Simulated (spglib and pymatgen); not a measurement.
Eu(YSe₂)₂ in Pnma

Space group Pnma (No. 62); a = 12.4902 Å, b = 4.1243 Å, c = 14.8989 Å, α = β = γ = 90.00°

```tsv
atom	site	symmetry	x	y	z
Y	4c	.m.	0.4342	0.2500	0.3889
Y	4c	.m.	0.0823	0.7500	0.4017
Eu	4c	.m.	0.2577	0.2500	0.1639
Se	4c	.m.	0.2073	0.2500	0.8229
Se	4c	.m.	0.1326	0.2500	0.5301
Se	4c	.m.	0.0242	0.2500	0.2847
Se	4c	.m.	0.0898	0.7500	0.0786
```

### Question
Decompose the zone-centre vibrations into irreducible representations and say which are IR or Raman active.

### Answer
Point group mmm, 28 atoms in the primitive cell, 84 modes. Γ = 14Ag + 7B1g + 14B2g + 7B3g + 7Au + 14B1u + 7B2u + 14B3u. Acoustic: B1u + B2u + B3u. IR active: 13B1u + 6B2u + 13B3u. Raman active: 14Ag + 7B1g + 14B2g + 7B3g. Silent: 7Au. (Labels as in phonopy's character tables, standard setting.)

The structure is the DFT-relaxed one (GGA, GGA+U or r2SCAN) of Materials Project entry mp-1193787. Analysis: spglib and pymatgen, 0.01 Å.
